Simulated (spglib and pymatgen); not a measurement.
Space group P4/mmm (No. 123); a = b = 3.8903 Å, c = 9.2596 Å, α = β = γ = 90.00°

```csv
atom,site,symmetry,x,y,z
Tm,1a,4/mmm,0.0000,0.0000,0.0000
Bi,2h,4mm,0.5000,0.5000,0.2686
Br,1b,4/mmm,0.0000,0.0000,0.5000
O,4i,2mm.,0.0000,0.5000,0.1462
```

In the conventional cell, repeated periodically, the Bi atom at (0.5000, 0.5000, 0.2686) of the first cell is removed; no atom relaxes.

What space group results, and how do the sites split?

Tetragonal, point group 4mm (order 8, from 16), Pearson symbol tP7. (No energy is implied.) Sites in one of the equivalent settings:

Space group P4mm (No. 99); a = 3.8903 Å, b = 3.8903 Å, c = 9.2596 Å, α = 90.00°, β = 90.00°, γ = 90.00°

| atom | site | symmetry | x | y | z |
|---|---|---|---|---|---|
| Tm | 1a | 4mm | 0.0000 | 0.0000 | 0.0000 |
| Bi | 1b | 4mm | 0.5000 | 0.5000 | 0.7313 |
| Br | 1a | 4mm | 0.0000 | 0.0000 | 0.5000 |
| O | 2c | 2mm. | 0.0000 | 0.5000 | 0.1462 |
| O | 2c | 2mm. | 0.0000 | 0.5000 | 0.8538 |

The structure is the DFT-relaxed one (GGA, GGA+U or r2SCAN) of Materials Project entry mp-546350. By spglib and pymatgen, symprec 0.01 Å.
